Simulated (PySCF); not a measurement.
Gas-phase reaction: PO + HO₂ = HPO₃

Method: PySCF energies plus ideal-gas RRHO corrections (1 bar). † marks an energy on the PBE0/def2-TZVP geometry and frequencies. MP2 and CCSD(T) freeze the core. Open shells (unrestricted): PO (multiplicity 2, electronic degeneracy 4), HO₂ (multiplicity 2); the rest are closed-shell singlets. Spin-orbit splitting is ignored; it lowers the true energy and changes the entropy of PO. HPO₃: computed as isolated molecules; such fragments, hydroxides, amides, oligomers or adducts are transient or little studied in the gas. MP2 isn't extrapolated to the basis-set limit; its ΔH°(298 K) is -633.7 kJ in def2-SVP and -738.2 kJ in def2-TZVPP. CCSD(T) isn't extrapolated to the basis-set limit; its ΔH°(298 K) is -566.6 kJ in def2-SVP and -666.3 kJ in def2-TZVPP. The harmonic model lacks anharmonicity and excited electronic states, which grow with temperature; levels with a mode under 35 cm⁻¹ are left out. Internal rotation in HPO₃ is treated as a harmonic vibration of one conformer, which makes the entropy rough.

| level | ΔE electronic, kJ | ΔH°(298 K), kJ | ΔS°(298 K), J/K | ΔG°(1600 K), kJ |
|---|---|---|---|---|
| BLYP/def2-TZVP† | -618 | -608 | -173 | -338 |
| CCSD(T)/def2-TZVPP† | -677 | -666 | -173 | -397 |
| M06-2X/def2-TZVP† | -692 | -682 | -173 | -412 |
| MP2/def2-TZVPP† | -749 | -738 | -173 | -469 |
| PBE0/def2-QZVP† | -669 | -659 | -173 | -389 |
| r2SCAN/def2-TZVP† | -683 | -673 | -173 | -403 |
ΔH° is lowest at MP2/def2-TZVPP† and highest at BLYP/def2-TZVP†. No reference value is set beside these.
